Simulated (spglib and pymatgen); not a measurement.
Total pair distribution g(r) of the ideal crystal, all pairs weighted alike, broadened by a Gaussian of σ = 0.08 Å:

(r (Å), g(r)): (2.0, 0.00); (2.1, 0.01); (2.2, 0.14); (2.3, 0.75); (2.4, 1.57); (2.5, 2.07); (2.6, 1.30); (2.7, 0.39); (2.8, 1.23); (2.9, 2.82); (3.0, 2.95); (3.1, 2.19); (3.2, 2.12); (3.3, 1.74); (3.4, 0.61); (3.5, 0.12); (3.6, 0.28); (3.7, 0.30); (3.8, 0.16); (3.9, 0.48); (4.0, 0.71); (4.1, 0.99); (4.2, 1.33); (4.3, 1.21); (4.4, 0.89); (4.5, 0.43); (4.6, 0.47); (4.7, 0.56); (4.8, 1.06); (4.9, 1.29); (5.0, 1.18); (5.1, 1.18); (5.2, 1.29); (5.3, 1.69); (5.4, 1.16); (5.5, 0.79); (5.6, 1.11); (5.7, 1.15); (5.8, 1.04); (5.9, 1.09); (6.0, 0.89)

Question: Which structure gives this pair distribution?
(A) Sm3(GaNi3)2, Im-3m (No. 229), a = b = c = 8.9231 Å, α = β = γ = 90.00°
(B) SmGa4Ni, Cmcm (No. 63), a = 4.1825 Å, b = 15.4301 Å, c = 6.5371 Å, α = β = γ = 90.00°
(C) Sm3Si2Ni, Pnma (No. 62), a = 11.5586 Å, b = 4.1732 Å, c = 11.5555 Å, α = β = γ = 90.00°
(D) SmGa2Ni3, P-62m (No. 189), a = b = 8.7722 Å, c = 4.0665 Å, α = β = 90.00°, γ = 120.00°

Answer: B, SmGa4Ni, Cmcm (No. 63), a = 4.1825 Å, b = 15.4301 Å, c = 6.5371 Å, α = β = γ = 90.00°

Other candidates: Sm3(GaNi3)2, DFT-relaxed, Materials Project mp-504614; SmGa2Ni3, DFT-relaxed, Materials Project mp-1219054; Sm3Si2Ni, DFT-relaxed, Materials Project mp-617312.

The structure is the DFT-relaxed one (GGA, GGA+U or r2SCAN) of Materials Project entry mp-1102499. (spglib and pymatgen; tolerance 0.01 Å.)
